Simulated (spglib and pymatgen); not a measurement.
Simulated powder pattern, Cu Kα, λ = 1.54184 Å (kinematic, ideal powder, no thermal factors, no anomalous dispersion; the 14 strongest lines at most, above 1 %, up to 2θ = 90°):

| 2θ (°) | I/Imax (%) |
|---|---|
| 9.20 | 68 |
| 14.63 | 94 |
| 16.15 | 24 |
| 27.94 | 87 |
| 28.08 | 93 |
| 34.65 | 20 |
| 43.50 | 100 |
| 43.97 | 17 |
| 46.62 | 31 |
| 47.27 | 23 |
| 48.62 | 43 |
| 51.31 | 21 |
| 55.23 | 24 |
| 81.56 | 17 |

### Question
Pick the candidate that matches the pattern.
(A) KV(CuSe2)2, Ama2 (No. 40), a = 7.7089 Å, b = 18.7857 Å, c = 5.6103 Å, α = β = γ = 90.00°
(B) K2NbCuSe4, Fddd, origin choice 1 (No. 70), a = 5.7766 Å, b = 13.7818 Å, c = 24.3796 Å, α = β = γ = 90.00°
(C) KHo2CuSe4, Cmcm (No. 63), a = 4.1004 Å, b = 14.0279 Å, c = 14.3360 Å, α = β = γ = 90.00°
(D) KNb(CuSe2)2, Ama2 (No. 40), a = 7.7936 Å, b = 19.2292 Å, c = 5.7274 Å, α = β = γ = 90.00°

### Answer
D, KNb(CuSe2)2, Ama2 (No. 40), a = 7.7936 Å, b = 19.2292 Å, c = 5.7274 Å, α = β = γ = 90.00°

Other candidates: K2NbCuSe4, DFT-relaxed, Materials Project mp-9003; KV(CuSe2)2, DFT-relaxed, Materials Project mp-10091; KHo2CuSe4, DFT-relaxed, Materials Project mp-16559.

The structure is the DFT-relaxed one (GGA, GGA+U or r2SCAN) of Materials Project entry mp-6599. (spglib and pymatgen; tolerance 0.01 Å.)
